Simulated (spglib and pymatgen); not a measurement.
# Cs2NaSmF6 structure problem

```cif
data_Cs8F24Na4Sm4
_chemical_formula_sum 'Cs8 Na4 Sm4 F24'
_space_group_name_H-M_alt 'Fm-3m'
_space_group_IT_number 225
_space_group_name_Hall '-F 4 2 3'
_cell_length_a 9.29139
_cell_length_b 9.29139
_cell_length_c 9.29139
_cell_angle_alpha 90.000
_cell_angle_beta 90.000
_cell_angle_gamma 90.000
loop_
_atom_site_label
_atom_site_type_symbol
_atom_site_symmetry_multiplicity
_atom_site_Wyckoff_symbol
_atom_site_fract_x
_atom_site_fract_y
_atom_site_fract_z
_atom_site_occupancy
Cs1 Cs 8 c 0.25000 0.25000 0.25000 1
Na1 Na 4 b 0.50000 0.50000 0.50000 1
Sm1 Sm 4 a 0.00000 0.00000 0.00000 1
F1 F 24 e 0.00000 0.00000 0.24251 1
```

Q: Treat the ions as point charges Cs +1, Na +1, Sm +3, F -1: what are the Madelung potentials and the lattice sum per formula unit?

A: Ewald energy -83.90 eV per Cs2NaSmF6 (-8096 kJ/mol). Potentials: Cs (8c) -8.34 V, Na (4b) -12.94 V, Sm (4a) -25.50 V, F (24e) 10.28 V (zero of potential: the cell average). This is the point-charge term alone, without repulsion, polarisation or covalency.

The structure is the DFT-relaxed one (GGA, GGA+U or r2SCAN) of Materials Project entry mp-1205868. (spglib and pymatgen; tolerance 0.01 Å.)
